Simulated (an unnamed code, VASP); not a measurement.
# Cross-check of TiTeS (1T-TiSTe 3 layers, AA) between VASP and the unnamed code, part 2 of 2

Wanted: the spread between two codes on one cell, functional and k mesh. The cell is taken from a series of runs on this material, whose earlier steps may have relaxed, scaled, displaced or heated it; both programs get it as it stands.

VASP 6.6.1 and the unnamed code.

So far: The structure; VASP: single point, PBE, spin-orbit coupling.

## (3) the unnamed code: single point, PBE, spin-orbit coupling

Level of this step: the unnamed code beside VASP: Kohn-Sham DFT, plane waves, PBE, spin-orbit coupling (unnamed code).

The unnamed code runs on its fully relativistic PAW (standard-fr) files.

The same cell, functional, mesh and smearing now go to the unnamed code, which takes its cutoff from its data sets.

input.yaml reads:

```yaml
crystal:
  lattice:
    - [3.5219816187, 0.0, 0.0]
    - [-1.7609908094, 3.0501255535, 0.0]
    - [0.0, 0.0, 33.4028842115]
  atoms:
    - { symbol: Te, position: [0.6666666667, 0.3333333333, 0.2694378109] }
    - { symbol: Ti, position: [0.0, 0.0, 0.3264248172] }
    - { symbol: S, position: [0.3333333333, 0.6666666667, 0.3641969094] }
    - { symbol: Te, position: [0.6666666667, 0.3333333333, 0.4528565527] }
    - { symbol: Ti, position: [0.0, 0.0, 0.5096017685] }
    - { symbol: S, position: [0.3333333333, 0.6666666667, 0.5474153269] }
    - { symbol: Te, position: [0.6666666667, 0.3333333333, 0.636027303] }
    - { symbol: Ti, position: [0.0, 0.0, 0.6930672985] }
    - { symbol: S, position: [0.3333333333, 0.6666666667, 0.7305621891] }
kpoints:
  mp_grid: { grid: [12, 12, 1] }
  band_path:
    path: [[0, 0, 0], [0.5, 0, 0], [0.33333333, 0.33333333, 0], [0, 0, 0]]
    npoints: 16
hamiltonian:
  xc: pbe
  pseudopotentials: { kind: paw_fr }
magnetization:
  noncollinear: true
  spin_orbit: true
scf:
  occupations: { method: fermi_dirac, width: 0.02585 }
  convergence: { dr2_threshold: 1.0e-09 }
efield:
  axis: 3
  dipole_correction: true
  ramp_position: 0.97
  ramp_width: 0.06
  amplitude: 0
output:
  write_potential: true
  write_density: true
  volumetric_format: npy
```

On the command line:

```bash
$ dft run input.yaml --threads 4 --pin off --max-ram 12288MiB --backend cpu --events-out ev --progress --plain --runs-dir out
```

Numbers of over 12 decimals in the logs are rounded to 6 here.

The program printed:

```text
Engine: dft, x86_64-unknown-linux-gnu
Pseudopotentials: kind: paw_fr
Pseudopotential: Te, paw_fr, valence charge 16, recommended cutoff 420 eV (normal), Te.paw#standard-fr
Pseudopotential: Ti, paw_fr, valence charge 12, recommended cutoff 420 eV (normal), Ti.paw#standard-fr
Pseudopotential: S, paw_fr, valence charge 6, recommended cutoff 420 eV (normal), S.paw#standard-fr
Functional definition: PBE
  parameter kappa = 0.804
  parameter beta = 0.066725
  exchange = pbe_x(kappa = kappa, mu = beta*pi^2/3)
  correlation = pbe_c(beta = beta)
non-collinear run that drives no moment, with spin-orbit: no starting moment large enough to seed its density (crystal.atoms[].spin), no starting occupations that ask for one, no magnetisation constraint and no magnetic field, so the semilocal B_xc is pinned to zero
Crystal: 9 atoms, lattice volume = 358.830 Å³
Basis set: ecut = 420 eV, 6945 PW (Γ)
Bands: 124, of which v1, the nominal top of the filled ones, is band 102 counted from 1 (101 counted from 0)
Symmetry: 6 space group operations + 6 with time reversal
Space group: P3m1 (ITA 156), of the structure as read, at distance tolerance 7.1e-5 Å
k-points: 19 of 144 (time reversal used)
Projection manifold: j_resolved (fully-relativistic pseudo-atomic orbitals)
Non-local potential: Te, projectors of the file, l = 0: 2, l = 1: 4, l = 2: 4, l = 3: 4
Non-local potential: Ti, projectors of the file, l = 0: 3, l = 1: 4, l = 2: 6, l = 3: 2
Non-local potential: S, projectors of the file, l = 0: 2, l = 1: 4, l = 2: 4
PAW form: soft (Blöchl's): semilocal exchange-correlation on the pseudo side does not see the compensation charge
PAW one-centre angular grid: Te, 590 points (default); XC on 64 Gauss nodes
PAW one-centre angular grid: Ti, 590 points (default); XC on 96 Gauss nodes
PAW one-centre angular grid: S, 110 points (default); XC on 64 Gauss nodes
Initial density: superposition of atomic densities (neutral atoms: chi_scale 0, normalization atom)
Initial wavefunctions: pseudopotential atomic-orbital guess
Functional: x = pbe(κ = 0.804, μ = 0.219515), c = pbe(β = 0.066725)
SCF iter   1: F=—  HF=-31164.270547 eV  |F-HF|=—  |Δ(HF+E_count)|=         —  Δρ=3.04e-2  dr2=7.77e0  dr2_m=0.00e0 (ungated)  ethr=3.10e-3  |M|=0.00e0 ∫|m|=0.00e0 μB  |m|>n=0.0e0 m-floor=0.0e0 τ_xc=0.0e0  β_m=1.00  p=-0.000 e·Å  D=-1.99e-7 V/Å  ΔV_dip=0.00 eV  dr2_dipole=1.55e0  V_vac-E_F(+/−)=6.28/6.28 eV  ⟨swp⟩=8.1  Hψ=11541  notcnv=0  defer=30
efield: sawtooth ramp at fractional position 0.9700 (set: `efield.ramp_position`, or a place that a band, a saddle search or an elastic batch's reference lends), width 0.0600; the density the first Hamiltonian is built on has a dipole p = -0.000 e·Å; the dipole correction subtracts the counter field D = -1.99e-7 V/Å, which shifts the + side's vacuum level by +0.00 eV against the − side's; the planar-averaged density in the ramp window peaks in size at 1.7e-6 e/Å³
preconditioner: auto → LDOS  [metal: Δε(μ)=0.055 eV  Ē_g=6.931 eV  σ=0.026 eV  W_gap=0.49  n_scr=76 (ndim 8)  ℏωp=13.6 eV  f_vac=0.435  D(μ)=2.76/eV (n_scr^D=12)  β→1.0]
spin=Noncollinear: LDOS preconditioning applied to the charge; magnetization (m_x, m_y, m_z) channels mix plain (no charge-response kernel on spin).
SCF iter   2: F=—  HF=-31166.506342 eV  |F-HF|=—  |Δ(HF+E_count)|=    2.24e0  Δρ=3.37e-2  dr2=2.46e1  dr2_m=0.00e0 (ungated)  ethr=3.10e-3  |M|=0.00e0 ∫|m|=0.00e0 μB  |m|>n=0.0e0 m-floor=0.0e0 τ_xc=0.0e0  β_m=0.59  p=-0.213 e·Å  D=-1.08e-1 V/Å  ΔV_dip=3.59 eV  dr2_dipole=8.06e0  V_vac-E_F(+/−)=4.65/1.06 eV  ⟨swp⟩=6.5  Hψ=6983  notcnv=0  defer=175  recentre
SCF iter   3: F=—  HF=-31162.735982 eV  |F-HF|=—  |Δ(HF+E_count)|=    3.77e0  Δρ=1.13e-2  dr2=2.38e0  dr2_m=0.00e0 (ungated)  ethr=3.10e-3  |M|=0.00e0 ∫|m|=0.00e0 μB  |m|>n=0.0e0 m-floor=0.0e0 τ_xc=0.0e0  β_m=0.58  p=0.018 e·Å  D=9.09e-3 V/Å  ΔV_dip=-0.30 eV  dr2_dipole=1.20e0  V_vac-E_F(+/−)=5.50/5.81 eV  ⟨swp⟩=4.9  Hψ=6036  notcnv=0  defer=110
SCF iter   4: F=—  HF=-31162.537474 eV  |F-HF|=—  |Δ(HF+E_count)|=   1.99e-1  Δρ=4.15e-3  dr2=1.23e-1  dr2_m=0.00e0 (ungated)  ethr=2.33e-3  |M|=0.00e0 ∫|m|=0.00e0 μB  |m|>n=0.0e0 m-floor=0.0e0 τ_xc=0.0e0  β_m=0.63  p=-0.031 e·Å  D=-1.58e-2 V/Å  ΔV_dip=0.53 eV  dr2_dipole=2.95e-2  V_vac-E_F(+/−)=5.28/4.75 eV  ⟨swp⟩=2.4  Hψ=3006  notcnv=0  defer=150
SCF iter   5: F=—  HF=-31162.533679 eV  |F-HF|=—  |Δ(HF+E_count)|=   3.79e-3  Δρ=1.58e-3  dr2=3.51e-2  dr2_m=0.00e0 (ungated)  ethr=1.21e-4  |M|=0.00e0 ∫|m|=0.00e0 μB  |m|>n=0.0e0 m-floor=0.0e0 τ_xc=0.0e0  β_m=0.54  p=-0.035 e·Å  D=-1.77e-2 V/Å  ΔV_dip=0.59 eV  dr2_dipole=3.63e-3  V_vac-E_F(+/−)=5.15/4.56 eV  ⟨swp⟩=3.6  Hψ=3460  notcnv=0  defer=151
[...]
SCF converged after 14 iterations
Magnetization: |M| = 0.0000 μB,  M = (+0.0000, +0.0000, +0.0000) μB
Absolute magnetization: 0.0000 μB (∫|m|)
  site 0: m = (+0.0000, +0.0000, +0.0000) μB, |m| = 0.0000 μB  (R = 1.15 Å)
  site 1: m = (+0.0000, +0.0000, +0.0000) μB, |m| = 0.0000 μB  (R = 0.99 Å)
  site 2: m = (+0.0000, +0.0000, +0.0000) μB, |m| = 0.0000 μB  (R = 0.99 Å)
  site 3: m = (+0.0000, +0.0000, +0.0000) μB, |m| = 0.0000 μB  (R = 1.15 Å)
  site 4: m = (+0.0000, +0.0000, +0.0000) μB, |m| = 0.0000 μB  (R = 0.99 Å)
  site 5: m = (+0.0000, +0.0000, +0.0000) μB, |m| = 0.0000 μB  (R = 0.99 Å)
  site 6: m = (+0.0000, +0.0000, +0.0000) μB, |m| = 0.0000 μB  (R = 1.15 Å)
  site 7: m = (+0.0000, +0.0000, +0.0000) μB, |m| = 0.0000 μB  (R = 0.99 Å)
  site 8: m = (+0.0000, +0.0000, +0.0000) μB, |m| = 0.0000 μB  (R = 0.99 Å)
Free energy (F): -31162.531510 eV
Harris-Foulkes:  -31162.531510 eV  (|F-HF|=2.55e-11)
Internal energy: -31162.523245 eV  (E = F + TS)
E sigma→0 (E₀):  -31162.527378 eV
Entropy (-TS):   -0.008265 eV (-0.918 meV/atom)
Fermi energy:    3.444600 eV
Dipole field:    D = -0.017669 V/Å  (p = -0.035038 e·Å, saw-weighted, corrected)
Work function:   Φ+ = 5.1431 eV   Φ− = 4.5530 eV
Levels:          The Fermi level and band energies are counted from a zero that moves with the ramp; work functions are not
--- Per-component energies (eV) ---
  E_band       = -1958.011736
  E_kinetic    = 1684.250840
  E_local      = -112603.300100  (includes V_loc(G=0)·N_el)
  E_nonlocal   = -821.440992
  E_hartree    = 56197.656585
  E_xc         = -960.993759
  E_vxc        = -946.210040  (∫ρ·V_xc dr)
  E_paw        = -18938.998612  (= ΣΔE_a)
  E_vpaw       = -1665.996769  (= ΣTr[D̂ρ^β])
  E_aug_tail   = -0.000163  (compensation charges beyond the density's cutoff)
  E_efield     = 0.000310  (sawtooth field / dipole correction)
  E_vefield    = -0.627752  (∫n·V_field dr)
  E_ewald      = 44280.302647
  E_smearing   = -0.008265  (= −TS)
  E_closure    = -0.000000  (closes the sum)
  Σ components = -31162.531510   (vs F -31162.531510, Δ=0.00e0)
--- Band table (eV; the first three rows and the last of 19) ---
  k-point 0: bands = [... 98 lower, 3.7371, 3.7371, 3.7402, 3.7402, 4.1457, 4.1457, 4.2434, 4.2434, ... 18 higher]
  k-point 1: bands = [... 98 lower, 3.5218, 3.5283, 3.5522, 3.5590, 4.0365, 4.0384, 4.0494, 4.0682, ... 18 higher]
  k-point 2: bands = [... 98 lower, 3.1781, 3.1934, 3.2277, 3.2456, 3.8684, 3.8727, 3.8881, 3.8947, ... 18 higher]
  k-point 18: bands = [... 98 lower, 1.1617, 1.1650, 1.2366, 1.2721, 4.3025, 4.3466, 4.3598, 4.3795, ... 18 higher]
```

It took 2.6 min on 4 threads of Intel Xeon Platinum 8375C at 2.90GHz (Ice Lake), shared host; peak memory 4.1 GiB.

## (4) Comparison

Known differences besides the potentials themselves: spin-orbit coupling enters by fully relativistic files in the unnamed code and inside the spheres in VASP; the data sets hold 102 valence electrons in the unnamed code (on its fully relativistic PAW (standard-fr) files) and 72 in VASP; the cutoff is 420 eV in the unnamed code and 400 eV in VASP. Total energies have different zeros and are not compared.

Compared:

```tsv
quantity	unnamed code	VASP	difference
work function, lower of the two faces (eV)	4.55	4.56	-0.01
work function, higher of the two faces (eV)	5.14	5.14	0.00
```

Where the cell holds vacuum, a pressure given here is an average over it and none of the material.

## (5) Outcome

```
difference in work function, lower of the two faces (single point, PBE, spin-orbit coupling) : -0.0091 eV
```

What this shows: The difference in work function, lower of the two faces is -0.0091 eV (single point, PBE, spin-orbit coupling). The data sets hold unlike numbers of valence electrons (102 in the unnamed code and 72 in VASP), so part of the differences may come from the potentials. How closely two codes agree says nothing of how well the functional describes the real material.

[Lines on the potential files, build, host, timing and source positions are cut from VASP's logs without a mark.]

[Logs are printed without paths, hosts, clocks, repeated set-up lines and the standing remarks that a program may print on its own settings, such as how far it seeks lower states.]

[Hosts, paths, dates, database ids (printed as entryN), source tags and the programs' standing remarks are cut or masked in the printed files.]

[VASP runs that did not converge can be left out without a line of their own.]
